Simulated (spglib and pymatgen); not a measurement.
Space group P6₃mc (No. 186); a = b = 5.926 Å, c = 14.610 Å, α = β = 90.00°, γ = 120.00°

```json
[
 {"atom": "Ba", "site": "2b", "symmetry": "3m.", "x": "0.6667", "y": "0.3333", "z": "0.4062"},
 {"atom": "Ba", "site": "2b", "symmetry": "3m.", "x": "0.6667", "y": "0.3333", "z": "0.0940"},
 {"atom": "Ba", "site": "2a", "symmetry": "3m.", "x": "0.0000", "y": "0.0000", "z": "0.2499"},
 {"atom": "Tm", "site": "2a", "symmetry": "3m.", "x": "0.0000", "y": "0.0000", "z": "0.0008"},
 {"atom": "Ru", "site": "2b", "symmetry": "3m.", "x": "0.3333", "y": "0.6667", "z": "0.3378"},
 {"atom": "Ir", "site": "2b", "symmetry": "3m.", "x": "0.3333", "y": "0.6667", "z": "0.1635"},
 {"atom": "O", "site": "6c", "symmetry": ".m.", "x": "0.0195", "y": "0.5098", "z": "0.2504"},
 {"atom": "O", "site": "6c", "symmetry": ".m.", "x": "0.1753", "y": "0.3506", "z": "0.4131"},
 {"atom": "O", "site": "6c", "symmetry": ".m.", "x": "0.1744", "y": "0.3489", "z": "0.0858"}
]
```

Question: Do the factor-group analysis of the Γ-point phonons.

Answer: Point group 6mm, 30 atoms in the primitive cell, 90 modes. Γ = 12A1 + 3A2 + 12B1 + 3B2 + 15E1 + 15E2. Acoustic: A1 + E1. IR active: 11A1 + 14E1. Raman active: 11A1 + 14E1 + 15E2. Silent: 3A2 + 12B1 + 3B2. (Labels as in phonopy's character tables, standard setting.)

Coordinates from mp-1227963 of the Materials Project (computed, not measured). (spglib and pymatgen; tolerance 0.01 Å.)
